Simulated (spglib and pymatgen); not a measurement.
**Cs2AgSbBr6 in Fm-3m**

Space group Fm-3m (No. 225); a = b = c = 11.379 Å, α = β = γ = 90.00°

```csv
atom,site,symmetry,x,y,z
Cs,8c,-43m,0.2500,0.2500,0.2500
Ag,4b,m-3m,0.5000,0.5000,0.5000
Sb,4a,m-3m,0.0000,0.0000,0.0000
Br,24e,4m.m,0.0000,0.0000,0.2485
```

Problem. List all atoms of the conventional cell.

Solution. 40 atoms, in fractional coordinates:

| atom | x | y | z |
|---|---|---|---|
| Cs | 0.2500 | 0.2500 | 0.2500 |
| Cs | 0.2500 | 0.2500 | 0.7500 |
| Cs | 0.2500 | 0.7500 | 0.2500 |
| Cs | 0.2500 | 0.7500 | 0.7500 |
| Cs | 0.7500 | 0.2500 | 0.2500 |
| Cs | 0.7500 | 0.2500 | 0.7500 |
| Cs | 0.7500 | 0.7500 | 0.2500 |
| Cs | 0.7500 | 0.7500 | 0.7500 |
| Ag | 0.0000 | 0.0000 | 0.5000 |
| Ag | 0.0000 | 0.5000 | 0.0000 |
| Ag | 0.5000 | 0.0000 | 0.0000 |
| Ag | 0.5000 | 0.5000 | 0.5000 |
| Sb | 0.0000 | 0.0000 | 0.0000 |
| Sb | 0.0000 | 0.5000 | 0.5000 |
| Sb | 0.5000 | 0.0000 | 0.5000 |
| Sb | 0.5000 | 0.5000 | 0.0000 |
| Br | 0.0000 | 0.0000 | 0.2485 |
| Br | 0.0000 | 0.0000 | 0.7515 |
| Br | 0.0000 | 0.2485 | 0.0000 |
| Br | 0.0000 | 0.2515 | 0.5000 |
| Br | 0.0000 | 0.5000 | 0.2515 |
| Br | 0.0000 | 0.5000 | 0.7485 |
| Br | 0.0000 | 0.7485 | 0.5000 |
| Br | 0.0000 | 0.7515 | 0.0000 |
| Br | 0.2485 | 0.0000 | 0.0000 |
| Br | 0.2485 | 0.5000 | 0.5000 |
| Br | 0.2515 | 0.0000 | 0.5000 |
| Br | 0.2515 | 0.5000 | 0.0000 |
| Br | 0.5000 | 0.0000 | 0.2515 |
| Br | 0.5000 | 0.0000 | 0.7485 |
| Br | 0.5000 | 0.2485 | 0.5000 |
| Br | 0.5000 | 0.2515 | 0.0000 |
| Br | 0.5000 | 0.5000 | 0.2485 |
| Br | 0.5000 | 0.5000 | 0.7515 |
| Br | 0.5000 | 0.7485 | 0.0000 |
| Br | 0.5000 | 0.7515 | 0.5000 |
| Br | 0.7485 | 0.0000 | 0.5000 |
| Br | 0.7485 | 0.5000 | 0.0000 |
| Br | 0.7515 | 0.0000 | 0.0000 |
| Br | 0.7515 | 0.5000 | 0.5000 |

Coordinates from mp-1112943 of the Materials Project (computed, not measured). By spglib and pymatgen, symprec 0.01 Å.
